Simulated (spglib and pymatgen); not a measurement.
Tb2Te4O11: a form to analyse

Space group C2/c (No. 15); a = 12.4000 Å, b = 5.1282 Å, c = 16.1195 Å, α = 90.00°, β = 105.73°, γ = 90.00°

```csv
atom,site,symmetry,x,y,z
Tb,8f,1,0.1184,0.7481,0.0366
Te,8f,1,0.1215,0.2788,0.1994
Te,8f,1,0.3717,0.2188,0.1267
O,4e,2,0.0000,0.1498,0.2500
O,8f,1,0.1471,0.0560,0.6679
O,8f,1,0.0240,0.4163,0.0966
O,8f,1,0.4293,0.3890,0.0453
O,8f,1,0.2472,0.4352,0.1271
O,8f,1,0.2921,0.0433,0.5539
```

Primitive lattice vectors (Å):
```
 6.2000  -2.5641   0.0000
 6.2000   2.5641   0.0000
-4.3707   0.0000  15.5157
```

Give the reciprocal lattice vectors (with 2π) and the volume of the Brillouin zone.

rows in 1/Å:
```
 0.5067  -1.2252   0.1427
 0.5067   1.2252   0.1427
 0.0000   0.0000   0.4050
```

Zone volume 0.5028 Å⁻³.

Reduce the Γ-centred 7×7×3 Monkhorst–Pack mesh by symmetry and time reversal: how many points are left?

44 of 147.

Coordinates from mp-31245 of the Materials Project (computed, not measured). By spglib and pymatgen, symprec 0.01 Å.
